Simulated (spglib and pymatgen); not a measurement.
```cif
data_Al6Ce4Pd6Y2
_chemical_formula_sum 'Ce4 Y2 Al6 Pd6'
_space_group_name_H-M_alt 'Amm2'
_space_group_IT_number 38
_space_group_name_Hall 'A 2 -2'
_cell_length_a 4.15665
_cell_length_b 12.50790
_cell_length_c 7.13296
_cell_angle_alpha 90.000
_cell_angle_beta 90.000
_cell_angle_gamma 90.000
loop_
_atom_site_label
_atom_site_type_symbol
_atom_site_symmetry_multiplicity
_atom_site_Wyckoff_symbol
_atom_site_fract_x
_atom_site_fract_y
_atom_site_fract_z
_atom_site_occupancy
Ce1 Ce 4 e 0.50000 0.21119 0.21100 1
Y1 Y 2 b 0.50000 0.50000 0.08095 1
Al1 Al 2 a 0.00000 0.00000 0.23341 1
Al2 Al 4 d 0.00000 0.38455 0.38330 1
Pd1 Pd 4 d 0.00000 0.16779 0.49884 1
Pd2 Pd 2 b 0.50000 0.50000 0.49927 1
```

Q: Compute the powder pattern for Mo Kα radiation (λ = 0.71073 Å).

A: Simulated powder pattern, Mo Kα, λ = 0.71073 Å (kinematic, ideal powder, no thermal factors, no anomalous dispersion; the 30 strongest lines at most, above 1 %, up to 2θ = 45°):

```tsv
2θ (°)	d (Å)	I/Imax (%)	hkl
6.51	6.254	12	(020)
9.81	4.157	9.6	(100)
11.33	3.600	32	(031)
11.44	3.566	8.8	(002)
11.82	3.452	14	(111)
13.05	3.127	8.6	(040)
13.17	3.098	19	(022)
15.01	2.721	57	(131)
15.09	2.707	35	(102)
16.35	2.499	46	(140)
16.45	2.484	100	(122)
17.32	2.361	12	(051)
17.39	2.351	9.3	(042)
19.63	2.085	9.4	(060)
19.69	2.078	35	(200)
19.81	2.065	24	(033)
19.94	2.053	18	(151)
20.10	2.036	11	(113)
22.78	1.800	21	(062)+(231)
23.76	1.726	7.7	(222)
25.67	1.600	12	(171)
25.80	1.592	9.7	(153)
25.91	1.585	9.0	(124)
28.08	1.465	17	(233)
30.28	1.361	9.3	(262)
30.44	1.354	9.8	(182)
30.50	1.351	12	(173)
30.72	1.342	9.1	(115)
32.64	1.265	13	(322)
34.82	1.188	10.0	(155)
```

Structure: Materials Project mp-1226822, relaxed with DFT. Worked out with spglib and pymatgen to 0.01 Å.
